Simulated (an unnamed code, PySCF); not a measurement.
Gas-phase reaction (SMILES): CO[Si](O)(OC)OC [hydroxy(trimethoxy)silane] + O (H2O) → CO[Si](O)(O)OC [dihydroxy(dimethoxy)silane] + CO (CH4O); water cleaves one Si-O bond, a model of a ligand-exchange step.

Each molecule is optimised on its own at B3LYP-D3(BJ)/def2-TZVP (unnamed code), one conformer each, not searched for the lowest. Cores are frozen in the correlated levels unless marked. No spin-orbit coupling. Non-relativistic. CBS(X,Y): correlation extrapolated as X^-3; Hartree-Fock from the larger set. The bracket is a focal-point correction in the basis named. Thermal terms are rigid-rotor harmonic-oscillator values from B3LYP-D3(BJ) frequencies (unnamed code or PySCF) at 298.15 K and 1 atm. 1 Eh = 627.5095 kcal/mol.

```json
[
 {"species": "CO[Si](O)(OC)OC", "E, RI-MP2/CBS(aug-cc-pV(T+d)Z,aug-cc-pV(Q+d)Z)+[CCSD(T)-MP2]/aug-cc-pV(T+d)Z (unnamed code) (Eh)": "-710.12530", "E, PBE0-D4/def2-TZVPD (unnamed code + dftd4) (Eh)": "-710.51404", "H - E (Eh)": "0.15597"},
 {"species": "O (H2O)", "E, RI-MP2/CBS(aug-cc-pV(T+d)Z,aug-cc-pV(Q+d)Z)+[CCSD(T)-MP2]/aug-cc-pV(T+d)Z (unnamed code) (Eh)": "-76.37791", "E, PBE0-D4/def2-TZVPD (unnamed code + dftd4) (Eh)": "-76.38102", "H - E (Eh)": "0.02495"},
 {"species": "CO[Si](O)(O)OC", "E, RI-MP2/CBS(aug-cc-pV(T+d)Z,aug-cc-pV(Q+d)Z)+[CCSD(T)-MP2]/aug-cc-pV(T+d)Z (unnamed code) (Eh)": "-670.88637", "E, PBE0-D4/def2-TZVPD (unnamed code + dftd4) (Eh)": "-671.25364", "H - E (Eh)": "0.12581"},
 {"species": "CO (CH4O)", "E, RI-MP2/CBS(aug-cc-pV(T+d)Z,aug-cc-pV(Q+d)Z)+[CCSD(T)-MP2]/aug-cc-pV(T+d)Z (unnamed code) (Eh)": "-115.61566", "E, PBE0-D4/def2-TZVPD (unnamed code + dftd4) (Eh)": "-115.64059", "H - E (Eh)": "0.05533"}
]
```

Work out ΔE and ΔH at 298.15 K at the first level, then ΔH at the second.


1. ΔE = [(-670.88637) + (-115.61566)] - [(-710.12530) + (-76.37791)] = 0.00118 Eh = 0.7 kcal/mol at RI-MP2/CBS(aug-cc-pV(T+d)Z,aug-cc-pV(Q+d)Z)+[CCSD(T)-MP2]/aug-cc-pV(T+d)Z.
2. The terms H - E add up to 0.00022 Eh, so ΔH = (0.00118 + (0.00022))×627.5095 = 0.9 kcal/mol.
3. At PBE0-D4/def2-TZVPD the same steps give ΔE = 0.5 and ΔH = 0.7 kcal/mol, a shift of -0.2 from the first level.
4. These values are not checked against measurement here, since the tables used lack a sound gas-phase enthalpy of formation for at least one species.
